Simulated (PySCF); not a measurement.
Gas-phase reaction: WOF4 + HO2 = WO2F2 + F + HOF

Computed with PySCF (xtb for GFN2) and rigid-rotor harmonic-oscillator thermochemistry at 1 bar. † marks an energy on the PBE0/def2-TZVP geometry and frequencies; other levels use their own. CCSD(T) freezes the core. Open shells (unrestricted): HO2 (multiplicity 2), F (multiplicity 2, electronic degeneracy 6); the rest are closed-shell singlets. GFN2 has no spin-polarisation term. Spin-orbit splitting is ignored; it lowers the true energy and changes the entropy of F. B3LYP is the form with VWN-RPA correlation. W: scalar-relativistic def2 core potential, no spin-orbit coupling. WO2F2: computed as isolated molecules; such fragments, hydroxides, amides, oligomers or adducts are transient or little studied in the gas. CCSD(T) isn't extrapolated to the basis-set limit; its ΔH°(298 K) is 379.7 kJ in def2-SVP and 383.6 kJ in def2-TZVPP. The harmonic model lacks anharmonicity and excited electronic states, which grow with temperature; levels with a mode under 35 cm⁻¹ are left out. Soft modes under 120 cm⁻¹ make the harmonic entropy rough for WOF4. Warning, large T1 diagnostic: WO2F2, WOF4 (CCSD(T)/def2-SVP†). Warning, point group unlike the PBE0 one: WO2F2 (GFN2-xTB).

ΔH° and ΔS° at 298 K: B3LYP/def2-TZVP† 407 kJ, 138 J/K; BLYP/def2-TZVP† 409 kJ, 138 J/K; CCSD(T)/def2-SVP† 380 kJ, 138 J/K; GFN2-xTB 573 kJ, 142 J/K; PBE/def2-TZVP† 426 kJ, 138 J/K.

Question: With the heat capacities included, give log10 K (1 bar) at 600, 1400, 1600, 1800, 2500 K from B3LYP/def2-TZVP†, BLYP/def2-TZVP†, CCSD(T)/def2-SVP†, GFN2-xTB, PBE/def2-TZVP†.

Answer: 
| T (K) | B3LYP/def2-TZVP† | BLYP/def2-TZVP† | CCSD(T)/def2-SVP† | GFN2-xTB | PBE/def2-TZVP† |
|---|---|---|---|---|---|
| 600 | -28.2 | -28.4 | -25.8 | -42.5 | -29.9 |
| 1400 | -8.0 | -8.1 | -7.0 | -14.1 | -8.7 |
| 1600 | -6.2 | -6.2 | -5.3 | -11.4 | -6.8 |
| 1800 | -4.7 | -4.8 | -3.9 | -9.4 | -5.2 |
| 2500 | -1.4 | -1.5 | -0.9 | -4.8 | -1.8 |
